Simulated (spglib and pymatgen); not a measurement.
Space group P6₃/mmc (No. 194); a = b = 4.909 Å, c = 24.463 Å, α = β = 90.00°, γ = 120.00°

| atom | site | symmetry | x | y | z |
|---|---|---|---|---|---|
| Ce | 4f | 3m. | 0.3333 | 0.6667 | 0.0307 |
| Ce | 4f | 3m. | 0.3333 | 0.6667 | 0.1747 |
| Ni | 2a | -3m. | 0.0000 | 0.0000 | 0.0000 |
| Ni | 4e | 3m. | 0.0000 | 0.0000 | 0.1676 |
| Ni | 4f | 3m. | 0.6667 | 0.3333 | 0.1674 |
| Ni | 6h | mm2 | 0.3327 | 0.1663 | 0.2500 |
| Ni | 12k | .m. | 0.3339 | 0.1669 | 0.0851 |

Task: Decompose the zone-centre vibrations into irreducible representations and say which are IR or Raman active.

Result: Point group 6/mmm, 36 atoms in the primitive cell, 108 modes. Γ = 7A1g + 2A2g + 7B1g + B2g + 8E1g + 9E2g + A1u + 8A2u + 2B1u + 8B2u + 10E1u + 9E2u. Acoustic: A2u + E1u. IR active: 7A2u + 9E1u. Raman active: 7A1g + 8E1g + 9E2g. Silent: 2A2g + 7B1g + B2g + A1u + 2B1u + 8B2u + 9E2u. (Labels as in phonopy's character tables, standard setting.)

The structure is the DFT-relaxed one (GGA, GGA+U or r2SCAN) of Materials Project entry mp-1204381. (spglib and pymatgen; tolerance 0.01 Å.)
